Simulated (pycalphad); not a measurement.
Computed with pycalphad from the COST 507 light-alloy database (1999), at 1 atm. These are 1990s assessments: newer ones move some temperatures and phases. Phase fractions are per mole of atoms. Kinetics are ignored, which matters at the lower temperatures.

Give the equilibrium state of Zn-13.6Cu (at.%) at 330 K.


```
T = 330.00 K, P = 101325 Pa, N = 1 mol of atoms
G = -18236 J/mol, H = -3052 J/mol, S = 46.01 J/(mol K)  (SER reference)
chemical potentials (J/mol): Zn -13783, Cu -46526
phase             fraction      x(Zn)      x(Cu)
HCP_A3              0.8911     0.8475     0.1525
HCP_ZN              0.1089     0.9987     0.0013
```

Give the equilibrium state of Zn-13.6Cu (at.%) at 750 K.

HCP_A3, fraction 0.892, with 14.8 Cu at.%; LIQUID, fraction 0.108, with 3.5 Cu at.%.

HCP_A3 is hcp; HCP_ZN is hcp (Zn). In Cu-Zn the hcp model also describes the ε phase near CuZn₄.
